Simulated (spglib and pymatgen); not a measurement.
## LiAsH2O4 in Pna2₁

Space group Pna2₁ (No. 33); a = 6.5903 Å, b = 7.8457 Å, c = 7.3632 Å, α = 90.00°, β = 90.00°, γ = 90.00°

```
atom  site  symmetry       x       y       z
----  ----  --------  ------  ------  ------
Li      4a         1  0.0189  0.2884  0.0068
H       4a         1  0.0188  0.1354  0.6779
H       4a         1  0.4901  0.1289  0.4509
As      4a         1  0.3035  0.4193  0.3336
O       4a         1  0.2822  0.3120  0.1363
O       4a         1  0.4257  0.3088  0.4991
O       4a         1  0.0626  0.4835  0.4130
O       4a         1  0.0815  0.1197  0.8064
```

Question: Generate every atomic position in the conventional cell.

Answer: 32 atoms, in fractional coordinates:

```json
[
 {"atom": "Li", "x": "0.0189", "y": "0.2884", "z": "0.0068"},
 {"atom": "Li", "x": "0.4811", "y": "0.7884", "z": "0.5068"},
 {"atom": "Li", "x": "0.5189", "y": "0.2116", "z": "0.0068"},
 {"atom": "Li", "x": "0.9811", "y": "0.7116", "z": "0.5068"},
 {"atom": "H", "x": "0.0188", "y": "0.1354", "z": "0.6779"},
 {"atom": "H", "x": "0.4812", "y": "0.6354", "z": "0.1779"},
 {"atom": "H", "x": "0.5188", "y": "0.3646", "z": "0.6779"},
 {"atom": "H", "x": "0.9812", "y": "0.8646", "z": "0.1779"},
 {"atom": "H", "x": "0.0099", "y": "0.6289", "z": "0.9509"},
 {"atom": "H", "x": "0.4901", "y": "0.1289", "z": "0.4509"},
 {"atom": "H", "x": "0.5099", "y": "0.8711", "z": "0.9509"},
 {"atom": "H", "x": "0.9901", "y": "0.3711", "z": "0.4509"},
 {"atom": "As", "x": "0.1965", "y": "0.9193", "z": "0.8336"},
 {"atom": "As", "x": "0.3035", "y": "0.4193", "z": "0.3336"},
 {"atom": "As", "x": "0.6965", "y": "0.5807", "z": "0.8336"},
 {"atom": "As", "x": "0.8035", "y": "0.0807", "z": "0.3336"},
 {"atom": "O", "x": "0.2178", "y": "0.8120", "z": "0.6363"},
 {"atom": "O", "x": "0.2822", "y": "0.3120", "z": "0.1363"},
 {"atom": "O", "x": "0.7178", "y": "0.6880", "z": "0.6363"},
 {"atom": "O", "x": "0.7822", "y": "0.1880", "z": "0.1363"},
 {"atom": "O", "x": "0.0743", "y": "0.8088", "z": "0.9991"},
 {"atom": "O", "x": "0.4257", "y": "0.3088", "z": "0.4991"},
 {"atom": "O", "x": "0.5743", "y": "0.6912", "z": "0.9991"},
 {"atom": "O", "x": "0.9257", "y": "0.1912", "z": "0.4991"},
 {"atom": "O", "x": "0.0626", "y": "0.4835", "z": "0.4130"},
 {"atom": "O", "x": "0.4374", "y": "0.9835", "z": "0.9130"},
 {"atom": "O", "x": "0.5626", "y": "0.0165", "z": "0.4130"},
 {"atom": "O", "x": "0.9374", "y": "0.5165", "z": "0.9130"},
 {"atom": "O", "x": "0.0815", "y": "0.1197", "z": "0.8064"},
 {"atom": "O", "x": "0.4185", "y": "0.6197", "z": "0.3064"},
 {"atom": "O", "x": "0.5815", "y": "0.3803", "z": "0.8064"},
 {"atom": "O", "x": "0.9185", "y": "0.8803", "z": "0.3064"}
]
```

The structure is the DFT-relaxed one (GGA, GGA+U or r2SCAN) of Materials Project entry mp-23894. Worked out with spglib and pymatgen to 0.01 Å.
